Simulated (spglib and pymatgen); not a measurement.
Ca$_{3}$Tl$_{5}$ in Cmcm

Space group Cmcm (No. 63); a = 10.3631 Å, b = 8.2474 Å, c = 10.7208 Å, α = 90.00°, β = 90.00°, γ = 90.00°

```tsv
atom	site	symmetry	x	y	z
Ca	4c	m2m	0.0000	0.0822	0.2500
Ca	8e	2..	0.2853	0.0000	0.0000
Tl	4c	m2m	0.0000	0.4784	0.2500
Tl	8g	..m	0.2840	0.2655	0.2500
Tl	8f	m..	0.0000	0.2042	0.5336
```

### Question
Do the factor-group analysis of the Γ-point phonons.

### Answer
Point group mmm, 16 atoms in the primitive cell, 48 modes. Γ = 7Ag + 7B1g + 4B2g + 6B3g + 3Au + 7B1u + 8B2u + 6B3u. Acoustic: B1u + B2u + B3u. IR active: 6B1u + 7B2u + 5B3u. Raman active: 7Ag + 7B1g + 4B2g + 6B3g. Silent: 3Au. (Labels as in phonopy's character tables, standard setting.)

### Question
Which tensor components does the point group allow?

### Answer
- Point group: mmm
- Centre of inversion: yes
- Chiral (Sohncke) group: no
- Spontaneous polarisation: forbidden
- Dielectric tensor: 3 independent; non-zero ε11, ε22, ε33
- Piezoelectric tensor: all zero
- Elastic tensor: 9 independent; non-zero C11, C12, C13, C22, C23, C33, C44, C55, C66

(Cartesian frame: a along x, b in the xy plane; Voigt indices.)

Coordinates from mp-1189230 of the Materials Project (computed, not measured). (spglib and pymatgen; tolerance 0.01 Å.)
